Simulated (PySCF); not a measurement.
H$_{4}$BeOSeSi (SMILES [SiH3][O][Be][SeH]), singlet, at a GFN2-xTB geometry (such geometries of metal compounds can be far from the true shape); CASSCF(6,4)/6-31G (PySCF).

Here is a job for PySCF.
```python
from pyscf import gto, scf, mcscf
import numpy

mol = gto.Mole()
mol.atom = '''
    Be    0.00480803   -0.07761173   -0.09772341
    Se    0.58600983    0.84887631    1.59002299
    H     1.85054059    0.30133334    1.93769932
    O    -0.47748982   -0.66091761   -1.25715600
    Si   -1.03450746   -1.35694471   -2.62265668
    H    -2.44872523   -1.62108755   -2.37381907
    H    -0.23752686   -2.57075116   -2.77932638
    H    -0.80483155   -0.37627552   -3.68000066
'''
mol.basis = '6-31g'
mol.verbose = 4
mol.build()

mf = scf.RHF(mol)
mf.kernel()
mc = mcscf.CASSCF(mf, 4, 6)
mc.fix_spin_(ss=0.0)
mc.kernel()
occ = numpy.linalg.eigvalsh(mc.fcisolver.make_rdm1(mc.ci, mc.ncas, mc.nelecas))[::-1]
ss = mc.fcisolver.spin_square(mc.ci, mc.ncas, mc.nelecas)[0]
print('natural occupations', occ.round(4), ' <S^2>', round(ss, 4))
```

The log (banner, timings and long lists left out):

```
PySCF version 2.14.0

[INPUT] verbose = 4
[INPUT] num. atoms = 8
[INPUT] num. electrons = 64
[INPUT] charge = 0
[INPUT] spin (= nelec alpha-beta = 2S) = 0
[INPUT] symmetry False subgroup None
[INPUT] Mole.unit = angstrom
[INPUT] Symbol           X                Y                Z      unit          X                Y                Z       unit  Magmom
[...]
nuclear repulsion = 235.192613048252
number of shells = 36
number of NR pGTOs = 196
number of NR cGTOs = 66
basis = 6-31g
ecp = {}

******** <class 'pyscf.scf.hf.RHF'> ********
method = RHF
initial guess = minao
damping factor = 0
level_shift factor = 0
DIIS = <class 'pyscf.scf.diis.CDIIS'>
diis_start_cycle = 1
diis_space = 8
diis_damp = 0
SCF conv_tol = 1e-09
SCF conv_tol_grad = None
SCF max_cycles = 50
direct_scf = True
direct_scf_tol = 1e-13
Set gradient conv threshold to 3.16228e-05
Initial guess from minao.
init E= -2779.65883206877
[...]
cycle= 1 E= -2780.17869530499  delta_E= -0.52  |g|= 0.626  |ddm|=  2.7
[...]
cycle= 2 E= -2780.245015374  delta_E= -0.0663  |g|= 0.418  |ddm|= 0.875
[...]
cycle= 3 E= -2780.27777784798  delta_E= -0.0328  |g|= 0.0474  |ddm|= 0.278
[...]
cycle= 4 E= -2780.27883622656  delta_E= -0.00106  |g|= 0.0123  |ddm|= 0.104
[...]
cycle= 5 E= -2780.27889407644  delta_E= -5.78e-05  |g|= 0.00376  |ddm|= 0.0253
[...]
cycle= 6 E= -2780.27890261154  delta_E= -8.54e-06  |g|= 0.000929  |ddm|= 0.011
[...]
cycle= 7 E= -2780.278903543  delta_E= -9.31e-07  |g|= 0.000177  |ddm|= 0.00472
[...]
cycle= 8 E= -2780.27890357396  delta_E= -3.1e-08  |g|= 3.64e-05  |ddm|= 0.000903
[...]
cycle= 9 E= -2780.27890357501  delta_E= -1.06e-09  |g|= 8.11e-06  |ddm|= 0.000161
[...]
cycle= 10 E= -2780.27890357506  delta_E= -4.55e-11  |g|= 1.88e-06  |ddm|= 2.99e-05
[...]
Extra cycle  E= -2780.27890357506  delta_E= -3.64e-12  |g|= 9.02e-07  |ddm|= 3.7e-06
converged SCF energy = -2780.27890357506

******** <class 'pyscf.mcscf.mc1step.CASSCF'> ********
CAS (3e+3e, 4o), ncore = 29, nvir = 33
max_cycle_macro = 50
max_cycle_micro = 4
conv_tol = 1e-07
conv_tol_grad = None
orbital rotation max_stepsize = 0.02
orbital rotation threshold for CI restart = 0.01
augmented hessian ah_max_cycle = 30
augmented hessian ah_conv_tol = 1e-12
augmented hessian ah_linear dependence = 1e-14
augmented hessian ah_level shift = 1e-08
augmented hessian ah_start_tol = 2.5
augmented hessian ah_start_cycle = 3
augmented hessian ah_grad_trust_region = 3
kf_trust_region = 3
kf_interval = 4
ci_response_space = 4
ci_grad_trust_region = 3
with_dep4 0
natorb = False
canonicalization = True
sorting_mo_energy = False
ao2mo_level = 2
internal_rotation = False
******** <class 'pyscf.fci.addons.SpinPenaltyFCISolver'> ********
max. cycles = 50
conv_tol = 1e-08
davidson only = True
linear dependence = 1e-12
level shift = 0.001
max iter space = 12
nroots = 1
pspace_size = 400
spin = None
CASCI E = -2780.27897905184  S^2 = 0.0000000
Set conv_tol_grad to 0.000316228
macro iter   1 ( 17 JK    4 micro), CASSCF E = -2780.27919161629  dE = -2.12564456e-04  S^2 = 0.0000000
               |grad[o]|=0.000286  |grad[c]|=0.00647  |ddm|=0.00343  |maxRot[o]|=0.112
macro iter   2 (  7 JK    2 micro), CASSCF E = -2780.27951058004  dE = -3.18963747e-04  S^2 = 0.0000000
               |grad[o]|=0.00125  |grad[c]|=0.00131  |ddm|=0.0105  |maxRot[o]|=0.0627
macro iter   3 (  7 JK    2 micro), CASSCF E = -2780.28033197436  dE = -8.21394319e-04  S^2 = 0.0000000
               |grad[o]|=0.00247  |grad[c]|=0.00185  |ddm|=0.0128  |maxRot[o]|=0.0697
macro iter   4 ( 21 JK    4 micro), CASSCF E = -2780.28804138670  dE = -7.70941234e-03  S^2 = 0.0000000
               |grad[o]|=0.00503  |grad[c]|=0.0211  |ddm|=0.0304  |maxRot[o]|=0.251
macro iter   5 ( 21 JK    4 micro), CASSCF E = -2780.29162105834  dE = -3.57967164e-03  S^2 = 0.0000000
               |grad[o]|=0.00997  |grad[c]|= 0.02  |ddm|=0.0064  |maxRot[o]|=0.174
macro iter   6 ( 17 JK    4 micro), CASSCF E = -2780.29289961335  dE = -1.27855501e-03  S^2 = 0.0000000
[...]
macro iter  22 (  7 JK    2 micro), CASSCF E = -2780.29339547533  dE = -1.64399657e-05  S^2 = 0.0000000
               |grad[o]|=0.000578  |grad[c]|=0.0016  |ddm|=0.000162  |maxRot[o]|=0.0699
macro iter  23 (  7 JK    2 micro), CASSCF E = -2780.29340739636  dE = -1.19210295e-05  S^2 = 0.0000000
               |grad[o]|=0.00047  |grad[c]|=0.00191  |ddm|=0.000138  |maxRot[o]|=0.0699
macro iter  24 (  7 JK    2 micro), CASSCF E = -2780.29341257977  dE = -5.18341085e-06  S^2 = 0.0000000
               |grad[o]|=0.000343  |grad[c]|=0.00241  |ddm|=0.000102  |maxRot[o]|=0.0526
macro iter  25 (  7 JK    2 micro), CASSCF E = -2780.29341332119  dE = -7.41424628e-07  S^2 = 0.0000000
               |grad[o]|=0.000257  |grad[c]|=0.00411  |ddm|=0.000338  |maxRot[o]|=0.0693
macro iter  26 (  7 JK    2 micro), CASSCF E = -2780.29341524012  dE = -1.91892286e-06  S^2 = 0.0000000
               |grad[o]|=0.000247  |grad[c]|=0.00484  |ddm|=0.000936  |maxRot[o]|=0.0615
macro iter  27 (  7 JK    2 micro), CASSCF E = -2780.29341784927  dE = -2.60915749e-06  S^2 = 0.0000000
               |grad[o]|=0.00027  |grad[c]|=0.00246  |ddm|=0.00163  |maxRot[o]|=0.0698
macro iter  28 (  7 JK    2 micro), CASSCF E = -2780.29342169239  dE = -3.84311215e-06  S^2 = 0.0000000
               |grad[o]|=0.000262  |grad[c]|=0.0017  |ddm|=0.00192  |maxRot[o]|=0.0699
macro iter  29 (  7 JK    2 micro), CASSCF E = -2780.29342666615  dE = -4.97376095e-06  S^2 = 0.0000000
               |grad[o]|=0.000257  |grad[c]|=0.00623  |ddm|=0.00187  |maxRot[o]|=0.0699
macro iter  30 (  7 JK    2 micro), CASSCF E = -2780.29343243617  dE = -5.77002857e-06  S^2 = 0.0000000
               |grad[o]|=0.000246  |grad[c]|=0.0103  |ddm|=0.00166  |maxRot[o]|=0.0699
macro iter  31 (  7 JK    2 micro), CASSCF E = -2780.29343861665  dE = -6.18047488e-06  S^2 = 0.0000000
               |grad[o]|=0.000232  |grad[c]|=0.0132  |ddm|=0.00139  |maxRot[o]|=0.0699
macro iter  32 (  7 JK    2 micro), CASSCF E = -2780.29344482815  dE = -6.21150230e-06  S^2 = 0.0000000
               |grad[o]|=0.000214  |grad[c]|=0.0145  |ddm|=0.00111  |maxRot[o]|=0.0699
macro iter  33 (  7 JK    2 micro), CASSCF E = -2780.29345072496  dE = -5.89681258e-06  S^2 = 0.0000000
               |grad[o]|=0.000193  |grad[c]|=0.0137  |ddm|=0.000845  |maxRot[o]|=0.0699
macro iter  34 (  7 JK    2 micro), CASSCF E = -2780.29345601008  dE = -5.28511919e-06  S^2 = 0.0000000
               |grad[o]|=0.000172  |grad[c]|=0.0112  |ddm|=0.000609  |maxRot[o]|=0.0699
macro iter  35 (  7 JK    2 micro), CASSCF E = -2780.29346044348  dE = -4.43339286e-06  S^2 = 0.0000000
               |grad[o]|=0.00015  |grad[c]|=0.00735  |ddm|=0.000406  |maxRot[o]|=0.0699
macro iter  36 (  6 JK    1 micro), CASSCF E = -2780.29346426325  dE = -3.81977770e-06  S^2 = 0.0000000
               |grad[o]|=0.000129  |grad[c]|=0.00349  |ddm|=0.000316  |maxRot[o]|=0.0798
macro iter  37 (  6 JK    1 micro), CASSCF E = -2780.29346661830  dE = -2.35504240e-06  S^2 = 0.0000000
               |grad[o]|=0.000104  |grad[c]|=0.00244  |ddm|=0.000138  |maxRot[o]|=0.0798
macro iter  38 (  5 JK    1 micro), CASSCF E = -2780.29346741405  dE = -7.95751475e-07  S^2 = 0.0000000
               |grad[o]|=7.29e-05  |grad[c]|=0.00343  |ddm|=3.81e-05  |maxRot[o]|=0.0599
macro iter  39 (  3 JK    1 micro), CASSCF E = -2780.29346750396  dE = -8.99144652e-08  S^2 = 0.0000000
               |grad[o]|=4.31e-05  |grad[c]|=0.000461  |ddm|=1.93e-05  |maxRot[o]|= 0.02
macro iter  40 (  1 JK    1 micro), CASSCF E = -2780.29346750400  dE = -3.81987775e-11  S^2 = 0.0000000
               |grad[o]|=2.38e-05  |grad[c]|=1.07e-05  |ddm|=2.32e-06  |maxRot[o]|=    0
1-step CASSCF converged in  40 macro (323 JK  85 micro) steps
CASSCF canonicalization
Density matrix diagonal elements [1.98021351 1.99985264 1.99994047 0.01999338]
CASSCF energy = -2780.29346750400
CASCI E = -2780.29346750400  E(CI) = -19.5770619044829  S^2 = 0.0000000
natural occupations [2.     1.9998 1.9802 0.02  ]  <S^2> 0.0
```
